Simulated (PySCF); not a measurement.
The scaffold silaethenyl-X carries different groups X. All species are isolated molecules in the gas phase. One relaxed conformer stands for each flexible species; it need not be the lowest. Strings in code marks are SMILES.

All values below come from PySCF 2.14.0 with PBE0-D3(BJ)/def2-TZVP. 

```csv
species,HOMO–LUMO gap (eV),LUMO (eV)
X = ethyl (`[SiH](=C)CC` (C–Si–C–C torsion 1°)),5.59,-0.61
X = fluoro (`[SiH](=C)F`),5.89,-0.77
X = bromo (`C=[SiH]Br`),5.45,-1.21
X = dimethylamino (`C=[SiH]N(C)C` (C–Si–N–C torsion 180°)),5.54,0.00
X = silyl,5.08,-1.53
X = mercapto (`S[SiH]=C` (C–Si–S–H torsion 1°)),5.43,-0.86
```
